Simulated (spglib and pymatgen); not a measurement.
An unreduced description of a crystal follows.

```cif
data_Sb10Zn12
_chemical_formula_sum 'Sb10 Zn12'
_space_group_name_H-M_alt 'P 1'
_space_group_IT_number 1
_cell_length_a 8.12956
_cell_length_b 12.18005
_cell_length_c 12.18005
_cell_angle_alpha 120.000
_cell_angle_beta 90.000
_cell_angle_gamma 41.486
loop_
_space_group_symop_operation_xyz
  'x, y, z'
loop_
_atom_site_label
_atom_site_type_symbol
_atom_site_fract_x
_atom_site_fract_y
_atom_site_fract_z
_atom_site_occupancy
Sb1 Sb 0.36418 0.96889 0.36255 1
Sb2 Sb 0.02095 0.84134 0.47696 1
Sb3 Sb 0.02095 0.19771 0.12058 1
Sb4 Sb 0.02095 0.55409 0.83333 1
Sb5 Sb 0.67772 0.42653 0.59137 1
Sb6 Sb 0.52095 0.84134 0.62058 1
Sb7 Sb 0.52095 0.55409 0.97696 1
Sb8 Sb 0.52095 0.19771 0.33333 1
Sb9 Sb 0.17772 0.42653 0.09137 1
Sb10 Sb 0.86418 0.96889 0.86255 1
Zn1 Zn 0.97714 0.97532 0.06861 1
Zn2 Zn 0.47714 0.05556 0.56861 1
Zn3 Zn 0.56476 0.42010 0.38531 1
Zn4 Zn 0.97714 0.64987 0.66292 1
Zn5 Zn 0.56476 0.33986 0.71076 1
Zn6 Zn 0.47714 0.97532 0.16292 1
Zn7 Zn 0.97714 0.05556 0.74316 1
Zn8 Zn 0.47714 0.64987 0.24316 1
Zn9 Zn 0.06476 0.74555 0.21076 1
Zn10 Zn 0.06476 0.42010 0.29100 1
Zn11 Zn 0.56476 0.74555 0.79100 1
Zn12 Zn 0.06476 0.33986 0.88531 1
```

**Question.** What is the symmetry of this crystal? Give space group, standard cell and sites.

**Answer.** Trigonal, point group -3m, Pearson symbol hR22; the primitive cell holds 22 atoms. Sites, in one of the equivalent choices of origin:

Space group R-3c, hexagonal axes (No. 167); a = b = 12.180 Å, c = 12.237 Å, α = β = 90.00°, γ = 120.00°

```json
[
 {"atom": "Zn", "site": "36f", "symmetry": "1", "x": "0.2437", "y": "0.0817", "z": "0.0979"},
 {"atom": "Sb", "site": "18e", "symmetry": ".2", "x": "0.3564", "y": "0.3564", "z": "0.7500"},
 {"atom": "Sb", "site": "12c", "symmetry": "3.", "x": "0.0000", "y": "0.0000", "z": "0.1356"}
]
```

Structure: Materials Project mp-1191566, relaxed with DFT. (spglib and pymatgen; tolerance 0.01 Å.)
